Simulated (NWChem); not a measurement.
# CH3F2GaO; SMILES C[O][Ga]([F])[F]

```xyz
8

Ga     0.0157     0.3706     0.0000
F      0.9499     1.8504    -0.0004
F     -1.7405     0.4895     0.0003
O      0.8232    -1.2129     0.0014
C      0.0690    -2.4231    -0.0009
H      0.3243    -3.0174    -0.9053
H      0.3362    -3.0269     0.8936
H     -1.0313    -2.2621     0.0071
```
Atoms are numbered in this order, from 1.

Results from NWChem. Pople sets run with spherical d functions. Coordinates come from a PBE-D3(BJ)/def2-SVP optimisation. Level r2SCAN/6-31G*: energy and gradient on several grids; changes count from the extra-fine grid, which is no exact limit either.

```
grid     size of the energy change (μHa)  largest change of a gradient component (μHa/bohr)  time, medium = 1 (rough)
-------  -------------------------------  -------------------------------------------------  ------------------------
xcoarse                             2000                                               3000                   about 1
coarse                              1000                                                900                   about 1
medium                               400                                                400                   about 1
fine                                  20                                                 40                   about 1
xfine                               < 10                                               < 30                         2
```
